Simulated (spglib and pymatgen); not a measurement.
```
CELL_PARAMETERS angstrom
     -2.02314     2.02314     4.85097
      2.02314    -2.02314     4.85097
      2.02314     2.02314    -4.85097
ATOMIC_POSITIONS crystal
  Tb 0.00000 0.00000 0.00000
  Ni 0.75000 0.25000 0.50000
  Ni 0.25000 0.75000 0.50000
  Ge 0.62962 0.62962 0.00000
  Ge 0.37038 0.37038 0.00000
```

Question: Give the reciprocal lattice vectors (with 2π) and the volume of the Brillouin zone.

Answer: rows in 1/Å:
```
0.0000  1.5528  0.6476
1.5528  0.0000  0.6476
1.5528  1.5528  0.0000
```

Zone volume 3.123 Å⁻³.

Question: How many irreducible k-points remain of a Γ-centred 8×8×8 mesh, with time reversal?

Answer: 59 of 512.

Question: Which high-symmetry points and path would a band plot use?

Answer: Several could match; the one computed here: the path of Hinuma et al. (seekpath, lattice type tI2): Γ–X, X–P, P–N, N–Γ, Γ–M, M–S, S_0–Γ, X–R, G–M.

| point | k1 | k2 | k3 |
|---|---|---|---|
| Γ | 0.0000 | 0.0000 | 0.0000 |
| X | 0.0000 | 0.0000 | 0.5000 |
| P | 0.2500 | 0.2500 | 0.2500 |
| N | 0.0000 | 0.5000 | 0.0000 |
| M | 0.5000 | 0.5000 | -0.5000 |
| S | 0.2935 | 0.7065 | -0.2935 |
| S_0 | -0.2935 | 0.2935 | 0.2935 |
| R | -0.0870 | 0.0870 | 0.5000 |
| G | 0.5000 | 0.5000 | -0.0870 |

Structure: Materials Project mp-3329, relaxed with DFT. By spglib and pymatgen, symprec 0.01 Å.
